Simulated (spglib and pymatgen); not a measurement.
```cif
data_Rb8S4
_chemical_formula_sum 'Rb8 S4'
_space_group_name_H-M_alt 'Pnma'
_space_group_IT_number 62
_space_group_name_Hall '-P 2ac 2n'
_cell_length_a 8.30578
_cell_length_b 5.10033
_cell_length_c 10.01336
_cell_angle_alpha 90.000
_cell_angle_beta 90.000
_cell_angle_gamma 90.000
loop_
_atom_site_label
_atom_site_type_symbol
_atom_site_symmetry_multiplicity
_atom_site_Wyckoff_symbol
_atom_site_fract_x
_atom_site_fract_y
_atom_site_fract_z
_atom_site_occupancy
Rb1 Rb 4 c 0.02248 0.25000 0.82835 1
Rb2 Rb 4 c 0.14647 0.25000 0.42494 1
S1 S 4 c 0.24834 0.25000 0.11126 1
```

Problem. Treat the ions as point charges Rb +1, S -2: what are the Madelung potentials and the lattice sum per formula unit?

Solution. Ewald energy -21.41 eV per Rb2S (-2066 kJ/mol). Potentials: Rb (4c at 0.022, 0.250, 0.828) -7.11 V, Rb (4c at 0.146, 0.250, 0.425) -7.65 V, S (4c) 14.03 V (zero of potential: the cell average). This is the point-charge term alone, without repulsion, polarisation or covalency.

Structure: Materials Project mp-1102384, relaxed with DFT. Worked out with spglib and pymatgen to 0.01 Å.
